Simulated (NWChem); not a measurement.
C(Br)(F)=C (C$_{2}$H$_{2}$BrF), optimised at PBE0/def2-SVP with NWChem:

| Quantity | Value |
|---|---|
| highest occupied level (eV) | -7.47 |
| orbital gap (eV) | 7.49 |
| dipole (D) | 1.17 |
| highest harmonic frequency (cm⁻¹) | 3324 |
| zero-point energy (kcal/mol) | 21.8 |

This build's default masses of Se (78.918 u) and Br (79.917 u) are each other's, which moves their modes by up to 0.6 %.

**Question.** One F atom is replaced by Cl, giving C(Cl)(=C)Br (C₂H₂BrCl), optimised at the same level. How do these values move?

**Answer.** 
```
quantity                           new value  change
---------------------------------  ---------  ------
highest occupied level (eV)            -7.41   +0.06
orbital gap (eV)                        6.95   -0.54
dipole (D)                              1.21   +0.04
highest harmonic frequency (cm⁻¹)       3305     -19
zero-point energy (kcal/mol)            20.8    -1.0
```
